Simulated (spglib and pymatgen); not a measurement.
## Cu2Ag(SeO5)2 in C2/m

Space group C2/m (No. 12); a = 9.3427 Å, b = 6.1612 Å, c = 8.2026 Å, α = γ = 90.00°, β = 120.79°

| atom | site | symmetry | x | y | z |
|---|---|---|---|---|---|
| Cu | 4e | -1 | 0.2500 | 0.2500 | 0.0000 |
| Ag | 2d | 2/m | 0.0000 | 0.5000 | 0.5000 |
| Se | 4i | m | 0.0824 | 0.0000 | 0.2935 |
| O | 4i | m | 0.1786 | 0.0000 | 0.1693 |
| O | 4i | m | 0.2167 | 0.0000 | 0.5229 |
| O | 8j | 1 | 0.4581 | 0.2710 | 0.2401 |
| O | 4i | m | 0.1781 | 0.5000 | 0.0491 |

List all atoms of the conventional cell.

30 atoms, in fractional coordinates:

| atom | x | y | z |
|---|---|---|---|
| Cu | 0.2500 | 0.2500 | 0.0000 |
| Cu | 0.2500 | 0.7500 | 0.0000 |
| Cu | 0.7500 | 0.2500 | 0.0000 |
| Cu | 0.7500 | 0.7500 | 0.0000 |
| Ag | 0.0000 | 0.5000 | 0.5000 |
| Ag | 0.5000 | 0.0000 | 0.5000 |
| Se | 0.0824 | 0.0000 | 0.2935 |
| Se | 0.4176 | 0.5000 | 0.7065 |
| Se | 0.5824 | 0.5000 | 0.2935 |
| Se | 0.9176 | 0.0000 | 0.7065 |
| O | 0.1786 | 0.0000 | 0.1693 |
| O | 0.3214 | 0.5000 | 0.8307 |
| O | 0.6786 | 0.5000 | 0.1693 |
| O | 0.8214 | 0.0000 | 0.8307 |
| O | 0.2167 | 0.0000 | 0.5229 |
| O | 0.2833 | 0.5000 | 0.4771 |
| O | 0.7167 | 0.5000 | 0.5229 |
| O | 0.7833 | 0.0000 | 0.4771 |
| O | 0.0419 | 0.2290 | 0.7599 |
| O | 0.0419 | 0.7710 | 0.7599 |
| O | 0.4581 | 0.2710 | 0.2401 |
| O | 0.4581 | 0.7290 | 0.2401 |
| O | 0.5419 | 0.2710 | 0.7599 |
| O | 0.5419 | 0.7290 | 0.7599 |
| O | 0.9581 | 0.2290 | 0.2401 |
| O | 0.9581 | 0.7710 | 0.2401 |
| O | 0.1781 | 0.5000 | 0.0491 |
| O | 0.3219 | 0.0000 | 0.9509 |
| O | 0.6781 | 0.0000 | 0.0491 |
| O | 0.8219 | 0.5000 | 0.9509 |

Structure: Materials Project mp-1104157, relaxed with DFT. (spglib and pymatgen; tolerance 0.01 Å.)
